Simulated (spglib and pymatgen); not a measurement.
La₂InCu₂: a form to analyse

```yaml
crystal:
  lattice:
    - [7.84583, 0.00000, 0.00000]
    - [0.00000, 7.84583, 0.00000]
    - [0.00000, 0.00000, 3.93826]
  atoms:
    - { symbol: La, position: [0.67978, 0.17978, 0.50000] }
    - { symbol: La, position: [0.32022, 0.82022, 0.50000] }
    - { symbol: La, position: [0.82022, 0.67978, 0.50000] }
    - { symbol: La, position: [0.17978, 0.32022, 0.50000] }
    - { symbol: In, position: [0.00000, 0.00000, 0.00000] }
    - { symbol: In, position: [0.50000, 0.50000, 0.00000] }
    - { symbol: Cu, position: [0.38537, 0.11463, 0.00000] }
    - { symbol: Cu, position: [0.61463, 0.88537, 0.00000] }
    - { symbol: Cu, position: [0.88537, 0.38537, 0.00000] }
    - { symbol: Cu, position: [0.11463, 0.61463, 0.00000] }
```

Give the reciprocal lattice vectors (with 2π) and the volume of the Brillouin zone.

rows in 1/Å:
```
0.8008  0.0000  0.0000
0.0000  0.8008  0.0000
0.0000  0.0000  1.5954
```

Zone volume 1.023 Å⁻³.

How many irreducible k-points remain of a Γ-centred 4×4×6 mesh, with time reversal?

24 of 96.

Structure: Materials Project mp-574369, relaxed with DFT. (spglib and pymatgen; tolerance 0.01 Å.)
